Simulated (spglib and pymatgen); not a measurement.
# KBaPS$_{4}$ structure problem

Space group Pnma (No. 62); a = 12.164 Å, b = 6.756 Å, c = 9.813 Å, α = 90.00°, β = 90.00°, γ = 90.00°

```tsv
atom	site	symmetry	x	y	z
K	4c	.m.	0.1219	0.2500	0.3320
Ba	4c	.m.	0.1420	0.2500	0.8798
P	4c	.m.	0.1742	0.7500	0.1026
S	8d	1	0.2273	0.0063	0.6044
S	4c	.m.	0.4204	0.2500	0.4297
S	4c	.m.	0.0847	0.7500	0.2788
```

Primitive lattice vectors (Å):
```
12.1637   0.0000   0.0000
 0.0000   6.7556   0.0000
 0.0000   0.0000   9.8133
```

Compute the reciprocal basis b1, b2, b3 (a_i·b_j = 2π δ_ij).

rows in 1/Å:
```
0.5166  0.0000  0.0000
0.0000  0.9301  0.0000
0.0000  0.0000  0.6403
```

Zone volume 0.3076 Å⁻³.

Reduce the Γ-centred 4×6×4 Monkhorst–Pack mesh by symmetry and time reversal: how many points are left?

36 of 96.

The structure is the DFT-relaxed one (GGA, GGA+U or r2SCAN) of Materials Project entry mp-17088. Worked out with spglib and pymatgen to 0.01 Å.
